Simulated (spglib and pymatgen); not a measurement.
```yaml
crystal:
  lattice:
    - [0.00000, 2.87839, 2.87839]
    - [2.87839, 0.00000, 2.87839]
    - [2.87839, 2.87839, 0.00000]
  atoms:
    - { symbol: Y, position: [0.50000, 0.50000, 0.50000] }
    - { symbol: Se, position: [0.00000, 0.00000, 0.00000] }
```

**Question.** Give the reciprocal lattice vectors (with 2π) and the volume of the Brillouin zone.

**Answer.** rows in 1/Å:
```
-1.0914   1.0914   1.0914
 1.0914  -1.0914   1.0914
 1.0914   1.0914  -1.0914
```

Zone volume 5.201 Å⁻³.

**Question.** How many irreducible k-points remain of a Γ-centred 10×10×10 mesh, with time reversal?

**Answer.** 47 of 1000.

Structure: Materials Project mp-2637, relaxed with DFT. Analysis: spglib and pymatgen, 0.01 Å.
